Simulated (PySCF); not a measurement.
Gas-phase reaction: GaOH + FO ⇌ GaF + H + 2 O

Method: PySCF energies plus ideal-gas RRHO corrections (1 bar). † marks an energy on the PBE0/def2-TZVP geometry and frequencies. CCSD(T) freezes the core. Open shells (unrestricted): FO (multiplicity 2, electronic degeneracy 4), H (multiplicity 2), O (multiplicity 3, electronic degeneracy 9); the rest are closed-shell singlets. Spin-orbit splitting is ignored; it lowers the true energy and changes the entropy of FO, O. Ga: all electrons, no relativistic terms. GaOH: computed as isolated molecules; such fragments, hydroxides, amides, oligomers or adducts are transient or little studied in the gas. CCSD(T) isn't extrapolated to the basis-set limit; its ΔH°(298 K) is 436.2 kJ in def2-SVP and 490.5 kJ in def2-TZVPP. The harmonic model lacks anharmonicity and excited electronic states, which grow with temperature; levels with a mode under 35 cm⁻¹ are left out.

```csv
level,"ΔE electronic, kJ","ΔH°(298 K), kJ","ΔS°(298 K), J/K","ΔG°(600 K), kJ"
CCSD(T)/def2-SVP†,461,436,202,313
M06-2X/def2-TZVP†,540,515,202,391
PBE0/def2-QZVP†,547,521,202,398
ωB97M-V/def2-TZVP†,552,527,202,403
ωB97X-V/def2-TZVP†,556,531,202,407
```
ΔH° is lowest at CCSD(T)/def2-SVP† and highest at ωB97X-V/def2-TZVP†. No reference value is set beside these.
